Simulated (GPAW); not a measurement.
# 2H-VOS monolayer: work function by functional and basis

How far do functional and basis move the work function of 2H-VOS monolayer?

Program: GPAW 26.7.0. Level of theory: GPAW, PAW setups; layer in a repeated cell with vacuum, relaxation of atoms and in-plane cell, in the first sound run; inputs show where later runs differ. Results are calculated unless marked as measured.

Most raw output is cut from this account.

## (1) The starting structure

The cell holds 3 atoms: 1 S, 1 V and 1 O. Its edges and angles: a = 2.993 Å, b = 2.993 Å, c = 16.849 Å, α = 90.0°, β = 90.0°, γ = 120.0°. Vacuum lies along c.

## (2) Relaxing the atoms

The atoms are relaxed first, since the surface dipole, and with it the work function, follows the positions of the outer layers.

The input, run.py:

```python
import json
import numpy as np
from ase import Atoms
from ase.filters import FrechetCellFilter
from ase.optimize import BFGS
from gpaw import GPAW, PW

slab = Atoms(
    ['S', 'V', 'O'],
    positions=[
        [-0.00000, 1.72784, 7.00000],
        [0.00000, 0.00000, 8.73273],
        [-0.00000, 1.72784, 9.84889]],
    cell=[[2.99271, 0.0, 0.0], [-1.49636, 2.59177, 0.0], [0.0, 0.0, 16.8489]],
    pbc=[True, True, True],
    magmoms=[0.0, 1.0, 0.0])

slab.calc = GPAW(mode=PW(600), xc='PBE', kpts={'size': (12, 12, 1), 'gamma': True},
                 occupations={'name': 'fermi-dirac', 'width': 0.05}, nbands='160%',
                 convergence={'density': 1e-05}, maxiter=200,
                 symmetry={'tolerance': 1e-3}, txt='slab.txt')
result = {}
# The in-plane cell is free; stress needs a cell that repeats along all three vectors
path = []
opt = BFGS(FrechetCellFilter(slab, mask=[1, 1, 0, 0, 0, 1]), maxstep=0.2)
opt.attach(lambda: path.append((slab.get_potential_energy(), slab.positions.tolist(), slab.get_forces().tolist())))
result['relaxed'] = bool(opt.run(fmax=0.02, steps=45))
result['path'] = path
result['cell'] = slab.cell.tolist()
print('in-plane lattice', slab.cell.cellpar().round(4)[[0, 1, 5]])
energy = slab.get_potential_energy()
fermi = slab.calc.get_fermi_level()
v = slab.calc.get_electrostatic_potential().mean((0, 1)) - fermi
n = slab.calc.get_pseudo_density().mean((0, 1))
L = slab.cell[2, 2]
z = np.arange(len(v)) * L / len(v)
low, high = slab.positions[:, 2].min(), slab.positions[:, 2].max()
below, above = np.interp([low - 4.8, high + 4.8], z, v)
slopes = [np.interp(x, z, np.gradient(v, z)) for x in (low - 4.8, high + 4.8)]
eps = np.array([[slab.calc.get_eigenvalues(k, s) for k in range(len(slab.calc.get_ibz_k_points()))]
                for s in range(slab.calc.get_number_of_spins())]) - fermi
top, bottom = eps[eps < 0].max(), eps[eps > 0].min()
dipole = slab.get_dipole_moment()[2]
print(f'energy {energy:.4f} eV, Fermi level {fermi:.4f} eV, dipole {dipole:.5f} e A')
print(f'potential 4.8 A off the faces, from the Fermi level: lower {below:.4f} eV, upper {above:.4f} eV')
print(f'slope of the potential there: lower {slopes[0]:.5f}, upper {slopes[1]:.5f} eV/A')
print(f'nearest levels on the mesh: {top:.4f} and {bottom:.4f} eV')
print('magnetic moment', round(slab.get_magnetic_moment(), 3))
result.update(energy=energy, fermi=fermi, dipole=dipole, below=below, above=above, slopes=slopes, edges=[top, bottom],
              z=z.tolist(), v=v.tolist(), n=n.tolist(), positions=slab.positions.tolist(),
              forces=slab.get_forces(apply_constraint=False).tolist(), moments=slab.get_magnetic_moments().tolist())
json.dump(result, open('result.json', 'w'))
```

Started as:

```console
$ OMP_NUM_THREADS=1 OPENBLAS_NUM_THREADS=1 python run.py
```

The job ended after 6.5 min (1 thread of Arm Neoverse V2, shared host; peak memory 0.36 GiB).

Numbers from this step:

| Quantity | Value |
| --- | --- |
| dipole along the normal | -0.05242 e·Å |
| levels nearest the Fermi level on the mesh | -0.1038, 0.004700 eV from the Fermi level |
| site moments | -0.03662, 0.5995, 0.03786 μB |
| sum of the site moments | 0.6007 μB |

Table of electrostatic potential energy of an electron (without an applied field's), less the Fermi level, planar mean by z:

```csv
z (Å),"electrostatic potential energy of an electron (without an applied field's), less the Fermi level, planar mean (eV)"
0,5.92
1,5.85
2,5.77
3,5.70
4,5.62
5,5.48
6,3.68
7,-21.1
8,-5.20
9,-15.0
10,-4.16
11,6.11
12,6.28
13,6.21
14,6.14
15,6.06
16,5.99
```

The pseudo valence density, planar mean by z:

z (Å), pseudo valence density, planar mean (e/Å³) and a bar:
```
     0.00       0.00 
     0.53       0.00 
     0.88       0.00 
     1.40       0.00 
     1.76       0.00 
     2.28       0.00 
     2.63       0.00 
     3.16       0.00 
     3.69       0.00 
     4.04       0.00 
     4.56       0.00 
     4.91       0.00 
     5.44       0.02 
     5.79       0.05 #
     6.32       0.24 ####
     6.84       0.47 ########
     7.20       0.47 ########
     7.72       0.50 ########
     8.07       0.47 ########
     8.60       1.77 ##############################
     8.95       1.64 ############################
     9.48       0.91 ###############
     9.83       0.95 ################
    10.36       0.23 ####
    10.88       0.03 #
    11.23       0.01 
    11.76       0.00 
    12.11       0.00 
    12.64       0.00 
    12.99       0.00 
    13.51       0.00 
    14.04       0.00 
    14.39       0.00 
    14.92       0.00 
    15.27       0.00 
    15.80       0.00 
    16.15       0.00 
    16.67       0.00
```

Site moment by atom:

```csv
atom,site moment (μB)
S1,-0.037
V2,0.599
O3,0.038
```

The relaxation lowered the energy of the cell by 0.293 eV (energies extrapolated to zero smearing; the optimiser's log prints free energies). The largest force left on a free atom is 0.0025 eV/Å.

## (3) The slab's potential

The work function is the vacuum plateau of the electrostatic potential less the Fermi level; a dipole layer lets the two faces have plateaus of their own.

This step: GPAW, PAW setups; slab in vacuum (GPAW 26.7.0).

The cell differs from the one that the last finished run ended in (c 16.849 → 16.619 Å).

run.py, as its differences from that of step 2:

```diff
@@ -3,4 +3,2 @@
 from ase import Atoms
-from ase.filters import FrechetCellFilter
-from ase.optimize import BFGS
 from gpaw import GPAW, PW
@@ -10,22 +8,15 @@
     positions=[
-        [-0.00000, 1.72784, 7.00000],
-        [0.00000, 0.00000, 8.73273],
-        [-0.00000, 1.72784, 9.84889]],
-    cell=[[2.99271, 0.0, 0.0], [-1.49636, 2.59177, 0.0], [0.0, 0.0, 16.8489]],
-    pbc=[True, True, True],
+        [-0.00000, 1.69882, 7.00000],
+        [0.00000, 0.00000, 8.63223],
+        [-0.00000, 1.69882, 9.61940]],
+    cell=[[2.94244, -0.0, 0.0], [-1.47123, 2.54824, 0.0], [0.0, 0.0, 16.6194]],
+    pbc=[True, True, False],
     magmoms=[0.0, 1.0, 0.0])
 
-slab.calc = GPAW(mode=PW(600), xc='PBE', kpts={'size': (12, 12, 1), 'gamma': True},
+slab.calc = GPAW(mode=PW(500), xc='PBE', kpts={'size': (12, 12, 1), 'gamma': True},
                  occupations={'name': 'fermi-dirac', 'width': 0.05}, nbands='160%',
                  convergence={'density': 1e-05}, maxiter=200,
+                 poissonsolver={'dipolelayer': 'xy'},
                  symmetry={'tolerance': 1e-3}, txt='slab.txt')
 result = {}
-# The in-plane cell is free; stress needs a cell that repeats along all three vectors
-path = []
-opt = BFGS(FrechetCellFilter(slab, mask=[1, 1, 0, 0, 0, 1]), maxstep=0.2)
-opt.attach(lambda: path.append((slab.get_potential_energy(), slab.positions.tolist(), slab.get_forces().tolist())))
-result['relaxed'] = bool(opt.run(fmax=0.02, steps=45))
-result['path'] = path
-result['cell'] = slab.cell.tolist()
-print('in-plane lattice', slab.cell.cellpar().round(4)[[0, 1, 5]])
 energy = slab.get_potential_energy()
```

Wall time 45 s (1 thread); peak memory 0.24 GiB.

This step gave:

| Property | Result |
| --- | --- |
| dipole along the normal | -0.03887 e·Å |
| levels nearest the Fermi level on the mesh | -0.1007, 0.005729 eV from the Fermi level |
| upper work function | 6.413 eV |
| lower work function | 5.468 eV |
| site moments | -0.03636, 0.5978, 0.03810 μB |
| sum of the site moments | 0.5996 μB |

The electrostatic potential energy of an electron (without an applied field's), less the Fermi level, planar mean by z:

```csv
z (Å),"electrostatic potential energy of an electron (without an applied field's), less the Fermi level, planar mean (eV)"
0.0,5.94
0.5,5.47
1.0,5.47
1.5,5.47
2.0,5.47
2.5,5.47
3.0,5.47
3.5,5.47
4.0,5.46
4.5,5.45
5.0,5.36
5.5,4.95
6.0,2.92
6.5,-6.18
7.0,-22.7
7.5,-8.14
8.0,-6.54
8.5,-17.1
9.0,-12.9
9.5,-12.2
10.0,-0.833
10.5,5.33
11.0,6.24
11.5,6.38
12.0,6.41
12.5,6.41
13.0,6.41
13.5,6.41
14.0,6.41
14.5,6.41
15.0,6.41
15.5,6.41
16.0,6.41
16.5,6.11
```

Table of pseudo valence density, planar mean by z:

z (Å), pseudo valence density, planar mean (e/Å³) and a bar:
```
        3       0.00 
        4       0.00 
        5       0.01 
        6       0.14 ####
        7       0.44 ###########
        8       0.52 #############
        9       1.18 ##############################
       10       0.55 ##############
       11       0.01 
       12       0.00 
       13       0.00
```

The potential is flat to 0.001 eV/Å where it is read, so the vacuum is wide enough.

## (4) Self-consistent run: xc = "revPBE"

The same geometry under revPBE, to see how far the functional moves the levels against the vacuum.

run.py, as its differences from that of step 3:

```diff
@@ -15,3 +15,3 @@
 
-slab.calc = GPAW(mode=PW(500), xc='PBE', kpts={'size': (12, 12, 1), 'gamma': True},
+slab.calc = GPAW(mode=PW(500), xc='revPBE', kpts={'size': (12, 12, 1), 'gamma': True},
                  occupations={'name': 'fermi-dirac', 'width': 0.05}, nbands='160%',
```

The job ended after 44 s (1 thread; peak memory 0.24 GiB).

Numbers from this step:

* dipole along the normal: -0.03754 e·Å
* levels nearest the Fermi level on the mesh: -0.1402, 0.01073 eV from the Fermi level
* upper work function: 6.252 eV
* lower work function: 5.339 eV
* site moments: -0.04098, 0.6167, 0.03616 μB
* sum of the site moments: 0.6119 μB

The electrostatic potential energy of an electron (without an applied field's), less the Fermi level, planar mean by z:

```csv
z (Å),"electrostatic potential energy of an electron (without an applied field's), less the Fermi level, planar mean (eV)"
0.0,5.80
0.5,5.34
1.0,5.34
1.5,5.34
2.0,5.34
2.5,5.34
3.0,5.34
3.5,5.34
4.0,5.33
4.5,5.32
5.0,5.23
5.5,4.83
6.0,2.82
6.5,-6.27
7.0,-22.8
7.5,-8.23
8.0,-6.65
8.5,-17.2
9.0,-13.0
9.5,-12.3
10.0,-0.965
10.5,5.18
11.0,6.08
11.5,6.22
12.0,6.24
12.5,6.25
13.0,6.25
13.5,6.25
14.0,6.25
14.5,6.25
15.0,6.25
15.5,6.25
16.0,6.25
16.5,5.96
```

Pseudo valence density, planar mean against z:

z (Å), pseudo valence density, planar mean (e/Å³) and a bar:
```
     0.00       0.00 
     0.37       0.00 
     0.92       0.00 
     1.29       0.00 
     1.85       0.00 
     2.22       0.00 
     2.59       0.00 
     3.14       0.00 
     3.51       0.00 
     4.06       0.00 
     4.43       0.00 
     4.80       0.00 
     5.36       0.02 
     5.72       0.06 #
     6.28       0.28 #####
     6.65       0.47 ########
     7.02       0.44 #######
     7.57       0.51 #########
     7.94       0.46 ########
     8.49       1.79 ##############################
     8.86       1.57 ##########################
     9.42       0.95 ################
     9.79       0.87 ###############
    10.16       0.32 #####
    10.71       0.04 #
    11.08       0.01 
    11.63       0.00 
    12.00       0.00 
    12.37       0.00 
    12.93       0.00 
    13.30       0.00 
    13.85       0.00 
    14.22       0.00 
    14.59       0.00 
    15.14       0.00 
    15.51       0.00 
    16.07       0.00 
    16.43       0.00
```

Force by atom:

```csv
atom,x (eV/Å),y (eV/Å),z (eV/Å),size
S1,0.000,0.000,-0.178,0.178
V2,0.000,0.000,-0.131,0.131
O3,0.000,0.000,0.292,0.292
```

The upper face's work function is 6.252 eV, against 6.413 eV in the first plane-wave PBE run at this geometry.

## (5) Self-consistent run: xc = "LDA"

The same geometry under LDA, to see how far the functional moves the levels against the vacuum.

run.py, as its differences from that of step 4:

```diff
@@ -15,3 +15,3 @@
 
-slab.calc = GPAW(mode=PW(500), xc='revPBE', kpts={'size': (12, 12, 1), 'gamma': True},
+slab.calc = GPAW(mode=PW(500), xc='LDA', kpts={'size': (12, 12, 1), 'gamma': True},
                  occupations={'name': 'fermi-dirac', 'width': 0.05}, nbands='160%',
```

It took 41 s on 1 thread; peak memory 0.23 GiB.

Numbers from this step:

- dipole along the normal: -0.04174 e·Å
- levels nearest the Fermi level on the mesh: -0.02260, 0.002251 eV from the Fermi level
- upper work function: 6.869 eV
- lower work function: 5.854 eV
- site moments: -0.01760, 0.4529, 0.03180 μB
- sum of the site moments: 0.4671 μB

Table of electrostatic potential energy of an electron (without an applied field's), less the Fermi level, planar mean by z:

```csv
z (Å),"electrostatic potential energy of an electron (without an applied field's), less the Fermi level, planar mean (eV)"
0.0,6.36
0.5,5.85
1.0,5.85
1.5,5.85
2.0,5.85
2.5,5.85
3.0,5.85
3.5,5.85
4.0,5.85
4.5,5.83
5.0,5.75
5.5,5.32
6.0,3.26
6.5,-5.86
7.0,-22.3
7.5,-7.75
8.0,-6.06
8.5,-16.6
9.0,-12.4
9.5,-11.7
10.0,-0.412
10.5,5.79
11.0,6.70
11.5,6.84
12.0,6.86
12.5,6.87
13.0,6.87
13.5,6.87
14.0,6.87
14.5,6.87
15.0,6.87
15.5,6.87
16.0,6.87
16.5,6.54
```

The upper face's work function is 6.869 eV, against 6.413 eV in the first plane-wave PBE run at this geometry.

## (6) Self-consistent run: xc = "vdW-DF2"

The same geometry under vdW-DF2, to see how far the functional moves the levels against the vacuum (the van der Waals functionals take revPBE setups).

run.py, as its differences from that of step 5:

```diff
@@ -15,3 +15,3 @@
 
-slab.calc = GPAW(mode=PW(500), xc='LDA', kpts={'size': (12, 12, 1), 'gamma': True},
+slab.calc = GPAW(mode=PW(500), xc='vdW-DF2', kpts={'size': (12, 12, 1), 'gamma': True},
                  occupations={'name': 'fermi-dirac', 'width': 0.05}, nbands='160%',
```

Wall time 59 s (1 thread); peak memory 0.36 GiB.

Numbers from this step:

| Item | Value |
| --- | --- |
| dipole along the normal | -0.04536 e·Å |
| levels nearest the Fermi level on the mesh | -0.1068, 0.01437 eV from the Fermi level |
| upper work function | 6.907 eV |
| lower work function | 5.805 eV |
| site moments | -0.03798, 0.6031, 0.04179 μB |
| sum of the site moments | 0.6069 μB |

The upper face's work function is 6.907 eV, against 6.413 eV in the first plane-wave PBE run at this geometry.

## (7) Self-consistent run: xc = "RPBE"

The same geometry under RPBE, to see how far the functional moves the levels against the vacuum.

run.py, as its differences from that of step 6:

```diff
@@ -15,3 +15,3 @@
 
-slab.calc = GPAW(mode=PW(500), xc='vdW-DF2', kpts={'size': (12, 12, 1), 'gamma': True},
+slab.calc = GPAW(mode=PW(500), xc='RPBE', kpts={'size': (12, 12, 1), 'gamma': True},
                  occupations={'name': 'fermi-dirac', 'width': 0.05}, nbands='160%',
```

Elapsed: 44 s, on 1 thread; peak memory 0.24 GiB.

This step gave:

| Quantity | Value |
| --- | --- |
| dipole along the normal | -0.03736 e·Å |
| levels nearest the Fermi level on the mesh | -0.1530, 0.01216 eV from the Fermi level |
| upper work function | 6.236 eV |
| lower work function | 5.326 eV |
| site moments | -0.04256, 0.6224, 0.03541 μB |
| sum of the site moments | 0.6152 μB |

The upper face's work function is 6.236 eV, against 6.413 eV in the first plane-wave PBE run at this geometry.

## (8) OptPBE vdW: xc = "optPBE-vdW"

The same geometry under optPBE-vdW, to see how far the functional moves the levels against the vacuum (the van der Waals functionals take revPBE setups).

run.py, as its differences from that of step 7:

```diff
@@ -15,3 +15,3 @@
 
-slab.calc = GPAW(mode=PW(500), xc='RPBE', kpts={'size': (12, 12, 1), 'gamma': True},
+slab.calc = GPAW(mode=PW(500), xc='optPBE-vdW', kpts={'size': (12, 12, 1), 'gamma': True},
                  occupations={'name': 'fermi-dirac', 'width': 0.05}, nbands='160%',
```

Wall time 54 s (1 thread); peak memory 0.36 GiB.

This step gave:

- dipole along the normal: -0.04092 e·Å
- levels nearest the Fermi level on the mesh: -0.08275, 0.02270 eV from the Fermi level
- upper work function: 6.682 eV
- lower work function: 5.687 eV
- site moments: -0.03744, 0.5973, 0.03753 μB
- sum of the site moments: 0.5974 μB

The electrostatic potential energy of an electron (without an applied field's), less the Fermi level, planar mean by z:

z (Å), electrostatic potential energy of an electron (without an applied field's), less the Fermi level, planar mean (eV) and a bar from the least value:
```
        0        6.2 #############################
        1        5.7 #############################
        2        5.7 #############################
        3        5.7 #############################
        4        5.7 #############################
        5        5.6 #############################
        6        3.0 ##########################
        7      -22.6 
        8       -6.5 ################
        9      -12.8 ##########
       10       -0.7 ######################
       11        6.5 ##############################
       12        6.7 ##############################
       13        6.7 ##############################
       14        6.7 ##############################
       15        6.7 ##############################
       16        6.7 ##############################
```

The upper face's work function is 6.682 eV, against 6.413 eV in the first plane-wave PBE run at this geometry.

(Part 1 of 2 ends here.)

[Logs are printed without paths, hosts, clocks, repeated set-up lines and the standing remarks that a program may print on its own settings, such as how far it seeks lower states.]

[Hosts, paths, dates, database ids (printed as entryN), source tags and the programs' standing remarks are cut or masked in the printed files.]
